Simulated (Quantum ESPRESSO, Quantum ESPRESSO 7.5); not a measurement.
**Complex bands of NaCaBr3 (cubic perovskite type) under compression and tension**

How does squeezing or stretching NaCaBr3 (cubic perovskite type) change its quality as a tunnel barrier?

Program: Quantum ESPRESSO 7.5. Level of theory: plane-wave DFT, PBE, GBRV ultrasoft pseudopotentials. Results are calculated unless marked as measured.

The structure was built from a prototype and need not be the compound's stable phase.

### 1. The starting structure

The structure is cubic, space group Pm-3m (No. 221). The conventional cell has a = 5.264 Å, b = 5.264 Å, c = 5.264 Å, α = 90.00°, β = 90.00°, γ = 90.00°. Nearest to Na lie 12 Br at 3.72 Å. Nearest to Br lie 2 Ca at 2.63 Å and 4 Na at 3.72 Å. Nearest to Ca lie 6 Br at 2.63 Å. Farther neighbours and most contacts between anions are not listed.

### 2. Self-consistent run, a = 5.264 Å

pwcond needs a cell whose third axis lies along the current and stands perpendicular to the other two.

a0.scf.in

```
&control
  prefix = 'a0.scf'
  outdir = './out'
  pseudo_dir = './pseudo'
  calculation = 'scf'
  tprnfor = .true.
/
&system
  ibrav = 0
  nat = 5
  ntyp = 3
  ecutwfc = 40
  ecutrho = 200
  occupations = 'fixed'
  nbnd = 24
/
&electrons
  conv_thr = 1e-09
  mixing_beta = 0.6
  electron_maxstep = 120
/
ATOMIC_SPECIES
  Na  22.9898  na_pbe_v1.5.uspp.F.UPF
  Br  79.9040  br_pbe_v1.4.uspp.F.UPF
  Ca  40.0780  ca_pbe_v1.uspp.F.UPF
CELL_PARAMETERS angstrom
  5.26400000000000 0.00000000000000 0.00000000000000
  0.00000000000000 5.26400000000000 0.00000000000000
  0.00000000000000 0.00000000000000 5.26400000000000
ATOMIC_POSITIONS crystal
  Na  0.000000000000 0.000000000000 0.000000000000
  Br  0.500000000000 0.500000000000 0.000000000000
  Ca  0.500000000000 0.500000000000 0.500000000000
  Br  0.500000000000 0.000000000000 0.500000000000
  Br  0.000000000000 0.500000000000 0.500000000000
K_POINTS automatic
  6 6 6 0 0 0
```

Started as:

```console
$ OMP_NUM_THREADS=1 mpirun -n 4 pw.x -nk 4 -in a0.scf.in > a0.scf.out
```

What it wrote:

```text
Program PWSCF v.7.5 starts
[citation notice left out]

     Parallel version (MPI & OpenMP), running on       4 processor cores
     Number of MPI processes:                 4
     Threads/MPI process:                     1

     MPI processes distributed on     1 nodes
[...]
Current dimensions of program PWSCF are:
     Max number of different atomic species (ntypx) = 10
     Max number of k-points (npk) =  40000
     Max angular momentum in pseudopotentials (lmaxx) =  4
     Message from routine setup:
     using ibrav=0 with symmetry is DISCOURAGED, use correct ibrav instead

     K-points division:     npool     =       4
     Subspace diagonalization in iterative solution of the eigenvalue problem:
     a serial algorithm will be used

     G-vector sticks info
     --------------------
     sticks:   dense  smooth     PW     G-vecs:    dense   smooth      PW
     Sum        1581    1265    373                47089    33641    5449

     Using Slab Decomposition

     bravais-lattice index     =            0
     lattice parameter (alat)  =       9.9475  a.u.
     unit-cell volume          =     984.3380 (a.u.)^3
     number of atoms/cell      =            5
     number of atomic types    =            3
     number of electrons       =        40.00
     number of Kohn-Sham states=           24
     kinetic-energy cutoff     =      40.0000  Ry
     charge density cutoff     =     200.0000  Ry
     scf convergence threshold =      1.0E-09
     mixing beta               =       0.6000
     number of iterations used =            8  plain     mixing
     Exchange-correlation= SLA  PW   PBE  PBE
                           (   1   4   3   4   0   0   0)

     celldm(1)=   9.947518  celldm(2)=   0.000000  celldm(3)=   0.000000
     celldm(4)=   0.000000  celldm(5)=   0.000000  celldm(6)=   0.000000

     crystal axes: (cart. coord. in units of alat)
               a(1) = (   1.000000   0.000000   0.000000 )
               a(2) = (   0.000000   1.000000   0.000000 )
               a(3) = (   0.000000   0.000000   1.000000 )

     reciprocal axes: (cart. coord. in units 2 pi/alat)
               b(1) = (  1.000000  0.000000  0.000000 )
               b(2) = (  0.000000  1.000000  0.000000 )
               b(3) = (  0.000000  0.000000  1.000000 )

     PseudoPot. # 1 for Na read from file:
     ./pseudo/na_pbe_v1.5.uspp.F.UPF
     Pseudo is Ultrasoft, Zval =  9.0
     Generated by new atomic code, or converted to UPF format
     Using radial grid of  819 points,  5 beta functions with:
                l(1) =   0
                l(2) =   0
                l(3) =   1
                l(4) =   1
                l(5) =   2
     Q(r) pseudized with  8 coefficients,  rinner =    1.250   1.250   1.250
                                                       1.250   1.250

     PseudoPot. # 2 for Br read from file:
     ./pseudo/br_pbe_v1.4.uspp.F.UPF
     Pseudo is Ultrasoft + core correction, Zval =  7.0
     Generated by new atomic code, or converted to UPF format
     Using radial grid of  879 points,  6 beta functions with:
                l(1) =   0
                l(2) =   0
                l(3) =   1
                l(4) =   1
                l(5) =   2
                l(6) =   2
     Q(r) pseudized with  8 coefficients,  rinner =    1.100   1.100   1.100
                                                       1.100   1.100

     PseudoPot. # 3 for Ca read from file:
     ./pseudo/ca_pbe_v1.uspp.F.UPF
     Pseudo is Ultrasoft + core correction, Zval = 10.0
     Generated by new atomic code, or converted to UPF format
     Using radial grid of  845 points,  6 beta functions with:
                l(1) =   0
                l(2) =   0
                l(3) =   1
                l(4) =   1
                l(5) =   2
                l(6) =   2
     Q(r) pseudized with  8 coefficients,  rinner =    1.500   1.500   1.500
                                                       1.500   1.500

     atomic species   valence    mass     pseudopotential
     Na                9.00    22.98980     Na( 1.00)
     Br                7.00    79.90400     Br( 1.00)
     Ca               10.00    40.07800     Ca( 1.00)

     48 Sym. Ops., with inversion, found

   Cartesian axes

     site n.     atom                  positions (alat units)
         1        Na     tau(   1) = (   0.0000000   0.0000000   0.0000000  )
         2        Br     tau(   2) = (   0.5000000   0.5000000   0.0000000  )
         3        Ca     tau(   3) = (   0.5000000   0.5000000   0.5000000  )
         4        Br     tau(   4) = (   0.5000000   0.0000000   0.5000000  )
         5        Br     tau(   5) = (   0.0000000   0.5000000   0.5000000  )

     number of k points=    20
                       cart. coord. in units 2pi/alat
        k(    1) = (   0.0000000   0.0000000   0.0000000), wk =   0.0092593
        k(    2) = (   0.0000000   0.0000000   0.1666667), wk =   0.0555556
        k(    3) = (   0.0000000   0.0000000   0.3333333), wk =   0.0555556
        k(    4) = (   0.0000000   0.0000000  -0.5000000), wk =   0.0277778
        k(    5) = (   0.0000000   0.1666667   0.1666667), wk =   0.1111111
        k(    6) = (   0.0000000   0.1666667   0.3333333), wk =   0.2222222
        k(    7) = (   0.0000000   0.1666667  -0.5000000), wk =   0.1111111
        k(    8) = (   0.0000000   0.3333333   0.3333333), wk =   0.1111111
        k(    9) = (   0.0000000   0.3333333  -0.5000000), wk =   0.1111111
        k(   10) = (   0.0000000  -0.5000000  -0.5000000), wk =   0.0277778
[...]
k(   20) = (  -0.5000000  -0.5000000  -0.5000000), wk =   0.0092593

     Dense  grid:    47089 G-vectors     FFT dimensions: (  45,  45,  45)

     Smooth grid:    33641 G-vectors     FFT dimensions: (  45,  45,  45)

     Estimated max dynamical RAM per process >      81.75 MB

     Estimated total dynamical RAM >     292.50 MB

     Initial potential from superposition of free atoms

     starting charge      39.9882, renormalised to      40.0000
     Starting wfcs are   27 randomized atomic wfcs

     total cpu time spent up to now is        0.8 secs

     per-process dynamical memory:    70.7 Mb

     Self-consistent Calculation

     iteration #  1     ecut=    40.00 Ry     beta= 0.60
     Davidson diagonalization with overlap
     ethr =  1.00E-02,  avg # of iterations =  2.4

     Threshold (ethr) on eigenvalues was too large:
     Diagonalizing with lowered threshold

     Davidson diagonalization with overlap
     ethr =  3.78E-04,  avg # of iterations =  2.2

     total cpu time spent up to now is        1.9 secs

     total energy              =    -311.35814173 Ry
     estimated scf accuracy    <       0.14502130 Ry

     iteration #  2     ecut=    40.00 Ry     beta= 0.60
[...]
total energy              =    -311.38360610 Ry
     estimated scf accuracy    <       0.00508873 Ry

     iteration #  3     ecut=    40.00 Ry     beta= 0.60
[...]
total energy              =    -311.38430316 Ry
     estimated scf accuracy    <       0.00061416 Ry

     iteration #  4     ecut=    40.00 Ry     beta= 0.60
[...]
total energy              =    -311.38438979 Ry
     estimated scf accuracy    <       0.00002325 Ry

     iteration #  5     ecut=    40.00 Ry     beta= 0.60
[...]
total energy              =    -311.38439802 Ry
     estimated scf accuracy    <       0.00000103 Ry

     iteration #  6     ecut=    40.00 Ry     beta= 0.60
[...]
total energy              =    -311.38439879 Ry
     estimated scf accuracy    <       0.00000006 Ry

     iteration #  7     ecut=    40.00 Ry     beta= 0.60
[...]
total energy              =    -311.38439883 Ry
     estimated scf accuracy    <          5.8E-09 Ry

     iteration #  8     ecut=    40.00 Ry     beta= 0.60
[...]
End of self-consistent calculation

          k = 0.0000 0.0000 0.0000 (  4169 PWs)   bands (ev):

   -48.8639 -35.4216 -20.7638 -20.7638 -20.7638 -16.6085 -16.6085 -16.6085
   -10.9367 -10.3564 -10.3564   0.3971   0.3971   0.3971   1.9102   1.9102
     1.9102   2.4419   2.4419   2.4419   5.8878   7.4612   7.4612   7.4612

          k = 0.0000 0.0000 0.1667 (  4188 PWs)   bands (ev):

   -48.8639 -35.4216 -20.7638 -20.7638 -20.7638 -16.6282 -16.6082 -16.6082
   -10.8843 -10.3548 -10.3368   0.3453   0.4589   0.4589   1.8103   1.8103
     1.8492   2.0175   2.3728   2.3728   6.2361   7.4933   7.8092   7.8092

          k = 0.0000 0.0000 0.3333 (  4200 PWs)   bands (ev):

   -48.8639 -35.4214 -20.7640 -20.7638 -20.7638 -16.6668 -16.6077 -16.6077
   -10.7885 -10.3514 -10.2866   0.2782   0.6287   0.6287   1.2798   1.5217
     1.5217   1.7333   2.3028   2.3028   7.0493   7.5604   8.5873   8.5873

          k = 0.0000 0.0000-0.5000 (  4220 PWs)   bands (ev):

   -48.8639 -35.4213 -20.7641 -20.7637 -20.7637 -16.6857 -16.6074 -16.6074
   -10.7462 -10.3497 -10.2546   0.2844   0.7747   0.7747   0.9182   1.3073
     1.3073   1.6780   2.2868   2.2868   7.5958   7.8932   8.2582   9.0569

          k = 0.0000 0.1667 0.1667 (  4176 PWs)   bands (ev):

   -48.8639 -35.4215 -20.7638 -20.7638 -20.7638 -16.6281 -16.6277 -16.6079
   -10.8300 -10.3430 -10.3285   0.2520   0.5202   0.5398   1.4452   1.7492
     1.8948   1.9570   2.2322   2.2685   6.5214   7.8000   7.8782   8.0756

          k = 0.0000 0.1667 0.3333 (  4195 PWs)   bands (ev):

   -48.8639 -35.4213 -20.7640 -20.7638 -20.7637 -16.6665 -16.6273 -16.6074
   -10.7311 -10.3355 -10.2837   0.1540   0.6778   0.6894   0.8914   1.5030
     1.5190   1.9888   2.1459   2.1492   7.2385   7.8993   8.6155   8.7231

[...]
highest occupied, lowest unoccupied level (ev):     2.7645    5.8878

!    total energy              =    -311.38439883 Ry
     estimated scf accuracy    <          6.1E-10 Ry

     The total energy is the sum of the following terms:
     one-electron contribution =    -133.97594968 Ry
     hartree contribution      =      79.18659103 Ry
     xc contribution           =    -105.12730353 Ry
     ewald contribution        =    -151.46773665 Ry

     convergence has been achieved in   8 iterations

     Forces acting on atoms (cartesian axes, Ry/au):

     atom    1 type  1   force =     0.00000000    0.00000000    0.00000000
     atom    2 type  2   force =     0.00000000    0.00000000    0.00000000
     atom    3 type  3   force =     0.00000000    0.00000000    0.00000000
     atom    4 type  2   force =     0.00000000    0.00000000    0.00000000
     atom    5 type  2   force =     0.00000000    0.00000000    0.00000000

     Total force =     0.000000     Total SCF correction =     0.000000

[...]
=------------------------------------------------------------------------------=
   JOB DONE.
=------------------------------------------------------------------------------=
```

Run time: 7.5 s. Hardware: 4 MPI ranks of Intel Xeon 6975P-C (Granite Rapids), shared host; peak memory 0.48 GiB.

This step gave:

| Quantity | Value |
| --- | --- |
| free energy | -4236.6006 eV |
| valence top, on the run's zero | 2.764 eV |
| conduction bottom, on the run's zero | 5.888 eV |
| gap by band count | 3.123 eV |

(Part 1 of 4 ends here.)

[Logs are printed without paths, hosts, clocks, repeated set-up lines and the standing remarks that a program may print on its own settings, such as how far it seeks lower states.]

[Hosts, paths, dates, database ids (printed as entryN), source tags and the programs' standing remarks are cut or masked in the printed files.]

[Maps of the electrostatic potential energy from the unnamed code leave out the sawtooth potential of an applied field or a dipole correction, so their vacuum need not be flat; planar profiles and work functions include it.]
